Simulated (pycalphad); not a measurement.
Computed with pycalphad from the COST 507 light-alloy database (1999), at 1 atm. These are 1990s assessments: newer ones move some temperatures and phases. Kinetics are ignored, which matters at the lower temperatures.

Question: How does the equilibrium phase assembly of Cu-0.7787Cr (wt.%) change on cooling from 2250 K to 525 K?

Answer: 
```
T (K)        phases above     phases below
--------  ---------------  ---------------
1352.5             LIQUID  FCC_A1 + LIQUID
1347 ± 1  FCC_A1 + LIQUID  BCC_A2 + FCC_A1
```
Changes were sought between steps of 75 K, so a narrower field can be missed.

FCC_A1 is fcc; BCC_A2 is bcc.
